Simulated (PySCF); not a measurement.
Gas-phase reaction: C2HF + 2 F2 → C2HF5

Energies from PySCF, thermal terms from the rigid-rotor harmonic-oscillator model, ideal gas at 1 bar. † marks an energy on the PBE0/def2-TZVP geometry and frequencies; other levels use their own. MP2 and CCSD(T) freeze the core. 6-31G* has spherical d functions here. All species are closed-shell singlets. B3LYP is the form with VWN-RPA correlation. MP2 isn't extrapolated to the basis-set limit; its ΔH°(298 K) is -1279.3 kJ in def2-SVP and -1263.7 kJ in def2-TZVPP. CCSD(T) isn't extrapolated to the basis-set limit. The harmonic model lacks anharmonicity and excited electronic states, which grow with temperature; levels with a mode under 35 cm⁻¹ are left out. Internal rotation in C2HF5 is treated as a harmonic vibration of one conformer, which makes the entropy rough.

```
level               ΔE electronic, kJ  ΔH°(298 K), kJ  ΔS°(298 K), J/K  ΔG°(600 K), kJ
------------------  -----------------  --------------  ---------------  --------------
B3LYP/6-31G*                    -1253           -1229             -300           -1048
BLYP/def2-TZVP†                 -1140           -1117             -300            -936
CCSD(T)/def2-SVP†               -1259           -1237             -300           -1056
HF/6-31G*                       -1371           -1345             -300           -1163
MP2/def2-TZVPP†                 -1286           -1264             -300           -1083
PBE/def2-SVP                    -1253           -1231             -299           -1051
ωB97X-V/def2-TZVP†              -1279           -1257             -300           -1075
```
ΔH° is lowest at HF/6-31G* and highest at BLYP/def2-TZVP†. No reference value is set beside these.
